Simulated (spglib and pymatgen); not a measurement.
## LiSmS2 in I4₁/amd

Space group I4₁/amd, origin choice 1 (No. 141); a = b = 5.547 Å, c = 11.289 Å, α = β = γ = 90.00°

```json
[
 {"atom": "Li", "site": "4b", "symmetry": "-4m2", "x": "0.0000", "y": "0.0000", "z": "0.5000"},
 {"atom": "Sm", "site": "4a", "symmetry": "-4m2", "x": "0.0000", "y": "0.0000", "z": "0.0000"},
 {"atom": "S", "site": "8e", "symmetry": "2mm.", "x": "0.0000", "y": "0.0000", "z": "0.2471"}
]
```

Task: Describe the stacking of atomic layers parallel to (001) and the surface mesh of an ideal cut.

Result: Surface mesh 5.547 Å × 5.547 Å, angle 90.0°, area 30.77 Å². The stacking repeats (up to a lateral shift) every 5.645 Å. Layers (atoms within 0.1 Å grouped), per mesh:

```json
[
 {"layer": "1", "height (Å)": "0.03", "atoms": "S2 Li Sm", "gap to next (Å)": "2.82"},
 {"layer": "2", "height (Å)": "2.86", "atoms": "S2 Li Sm", "gap to next (Å)": "2.82"}
]
```

Coordinates from mp-34477 of the Materials Project (computed, not measured). Analysis: spglib and pymatgen, 0.01 Å.
